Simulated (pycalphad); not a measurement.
All values are pycalphad results on the COST 507 light-alloy database (1999) (1 atm), not direct measurements. The database dates from 1999; later assessments differ in places, in temperatures and in the compounds included. The system is extrapolated from its subsystems; higher-order compounds may be missing.

Molar enthalpy of Al-1.155Cu-2.476Fe (wt.%) in equilibrium (SER reference):

| T (°C) | H (kJ/mol) | phases |
|---|---|---|
| 1577 | 56.77 | LIQUID |
| 1497 | 54.22 | LIQUID |
| 1417 | 51.67 | LIQUID |
| 1337 | 49.12 | LIQUID |
| 1257 | 46.58 | LIQUID |
| 1177 | 44.04 | LIQUID |
| 1097 | 41.50 | LIQUID |
| 1017 | 38.96 | LIQUID |
| 937 | 36.42 | LIQUID |
| 857 | 33.88 | LIQUID |
| 777 | 31.34 | LIQUID |
| 737 | 30.07 | LIQUID |
| 697 | 28.81 | LIQUID |
| 617 | 15.14 | FCC_A1 + AL13FE4 |
| 577 | 13.84 | FCC_A1 + AL13FE4 |
| 537 | 12.58 | FCC_A1 + AL13FE4 |
| 457 | 10.15 | FCC_A1 + AL13FE4 |
| 377 | 7.81 | FCC_A1 + AL13FE4 + ALCU_THETA |
| 297 | 5.46 | FCC_A1 + AL13FE4 + ALCU_THETA |

Cooling from 697 °C to 617 °C, across the freezing range, releases 13.7 kJ/mol, or 497 J/g. The slope is 32 J/(mol K) in the liquid and 32 J/(mol K) just below the solidus, where it includes any heat of precipitation. Liquidus 693 °C, solidus 626 °C. Changes were sought between steps of 40 K, so a narrower field can be missed.

Database names, with the compositions (at.%) that they take in these runs: AL13FE4: Al 76 Fe 24; ALCU_THETA: Al 67 Cu 33. FCC_A1 is fcc.
